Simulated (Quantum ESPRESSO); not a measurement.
Quantum ESPRESSO 7.5, DFT, PBE, plane waves, SSSP 1.1.2 efficiency PBE: diamond-structure Si with 1 P on Si sites (Si15P), unrelaxed at the host's lattice constant, 16 atoms. Basis and mesh were picked for this test and aren't claimed converged.

```
Quantity                                            Value
------------------------  -------------------------------
cell                      7.68, 7.68, 7.68 Å; 60, 60, 60°
task                                                  scf
k mesh                                              3×3×3
ecutwfc                                             45 Ry
ecutrho                                            360 Ry
occupations                                      smearing
smearing                                         gaussian
degauss                                          0.005 Ry
conv_thr                                       1.6e-08 Ry
tprnfor                                              true
tstress                                             false
k-point pools (-nk)                                     4
diagonalization                           david (default)
k-points computed                                       4
bands                                                  40
electrons                                              65
G-vectors of the density                           248849
FFT grid                                         90×90×90
symmetry operations                                    24
```

Settings of this run: mixing_mode = TF, mixing_beta = 0.1, mixing_ndim = 8; 8 ranks.

```
SCF iteration  band solver's avg # of iterations (first pass)  estimated scf accuracy (Ry)
-------------  ----------------------------------------------  ---------------------------
1                                                         4.2                   0.44682264
2                                                         1.0                   0.39475406
3                                                         2.0                   0.02185310
4                                                        13.2                   0.01256133
5                                                         1.8                   0.01108463
6                                                         2.0                   0.00227847
7                                                         7.5                   0.00195121
8                                                         1.2                   0.00198729
9                                                         1.2                   0.00076912
10                                                        2.8                   0.00024695
11                                                        2.8                   0.00038516
12                                                        1.0                   0.00040554
13                                                        1.0                   0.00042459
14                                                        1.0                   0.00031930
15                                                        1.0                   0.00035148
16                                                        1.0                   0.00029132
17                                                        2.5                   0.00004511
18                                                        1.5                   0.00002762
19                                                        2.2                   0.00001593
20                                                        4.2                   0.00005763
21                                                        2.0                   0.00003094
22                                                        2.2                   0.00001673
23                                                        3.2                   0.00001964
24                                                        2.0                   0.00000917
25                                                        1.2                   0.00000449
26                                                        3.8                   0.00000095
27                                                        3.8                   0.00000065
28                                                        3.2                   0.00000041
29                                                        1.0                   0.00000043
30                                                        1.0                   0.00000041
31                                                        1.8                   0.00000024
32                                                        3.8                   0.00000030
33                                                        2.0                   0.00000020
34                                                        2.5                   0.00000006
35                                                        3.2                   0.00000002
36                                                        1.2                   0.00000002
```

It converged after 36 SCF iterations.

Q: Which change of one setting makes this cycle converge in far fewer steps?

A: One answer among several that fit: mixing_beta = 1 (8 SCF iterations) or mixing_beta = 0.7 (9 SCF iterations), all else kept. The other changes of this size gave: mixing_beta = 0.4 (12); mixing_mode = local-TF (15); mixing_beta = 0.2 (16); mixing_mode = plain (21). The first change moves the result by: energy equal as printed, forces (largest component) 0.18 meV/Å. Counts are of single runs.
